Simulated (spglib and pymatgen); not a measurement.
Space group P6₃/mmc (No. 194); a = b = 4.252 Å, c = 15.242 Å, α = β = 90.00°, γ = 120.00°

| atom | site | symmetry | x | y | z |
|---|---|---|---|---|---|
| Ho | 2a | -3m. | 0.0000 | 0.0000 | 0.0000 |
| Ho | 2b | -6m2 | 0.0000 | 0.0000 | 0.2500 |
| As | 4f | 3m. | 0.6667 | 0.3333 | 0.1160 |
| Pt | 4f | 3m. | 0.3333 | 0.6667 | 0.1360 |

Question: Which lines does a powder of this crystal give with Cu Kα radiation (λ = 1.54184 Å)?

Answer: Simulated powder pattern, Cu Kα, λ = 1.54184 Å (kinematic, ideal powder, no thermal factors, no anomalous dispersion; the 30 strongest lines at most, above 1 %, up to 2θ = 90°):

```json
[
 {"2θ (°)": "23.34", "d (Å)": "3.811", "I/Imax (%)": "4.9", "hkl": "(0004)"},
 {"2θ (°)": "24.87", "d (Å)": "3.580", "I/Imax (%)": "17", "hkl": "(1 0 -1 1)"},
 {"2θ (°)": "29.97", "d (Å)": "2.982", "I/Imax (%)": "2.2", "hkl": "(1 0 -1 3)"},
 {"2θ (°)": "33.85", "d (Å)": "2.648", "I/Imax (%)": "100", "hkl": "(1 0 -1 4)"},
 {"2θ (°)": "38.33", "d (Å)": "2.348", "I/Imax (%)": "12", "hkl": "(1 0 -1 5)"},
 {"2θ (°)": "42.52", "d (Å)": "2.126", "I/Imax (%)": "59", "hkl": "(1 1 -2 0)"},
 {"2θ (°)": "47.74", "d (Å)": "1.905", "I/Imax (%)": "12", "hkl": "(0008)"},
 {"2θ (°)": "49.07", "d (Å)": "1.857", "I/Imax (%)": "3.9", "hkl": "(1 1 -2 4)"},
 {"2θ (°)": "49.89", "d (Å)": "1.828", "I/Imax (%)": "2.7", "hkl": "(2 0 -2 1)"},
 {"2θ (°)": "55.42", "d (Å)": "1.658", "I/Imax (%)": "25", "hkl": "(2 0 -2 4)"},
 {"2θ (°)": "58.57", "d (Å)": "1.576", "I/Imax (%)": "3.6", "hkl": "(2 0 -2 5)"},
 {"2θ (°)": "60.14", "d (Å)": "1.539", "I/Imax (%)": "5.0", "hkl": "(1 0 -1 9)"},
 {"2θ (°)": "65.82", "d (Å)": "1.419", "I/Imax (%)": "27", "hkl": "(1 1 -2 8)"},
 {"2θ (°)": "67.58", "d (Å)": "1.386", "I/Imax (%)": "2.3", "hkl": "(2 1 -3 1)"},
 {"2θ (°)": "72.27", "d (Å)": "1.307", "I/Imax (%)": "23", "hkl": "(2 1 -3 4)"},
 {"2θ (°)": "75.02", "d (Å)": "1.266", "I/Imax (%)": "3.6", "hkl": "(2 1 -3 5)"},
 {"2θ (°)": "76.41", "d (Å)": "1.246", "I/Imax (%)": "2.5", "hkl": "(2 0 -2 9)"},
 {"2θ (°)": "77.81", "d (Å)": "1.227", "I/Imax (%)": "10", "hkl": "(3 0 -3 0)"},
 {"2θ (°)": "79.89", "d (Å)": "1.201", "I/Imax (%)": "6.7", "hkl": "(1 0 -1 12)"},
 {"2θ (°)": "87.27", "d (Å)": "1.117", "I/Imax (%)": "2.3", "hkl": "(1 0 -1 13)"}
]
```

Coordinates from mp-1095550 of the Materials Project (computed, not measured). (spglib and pymatgen; tolerance 0.01 Å.)
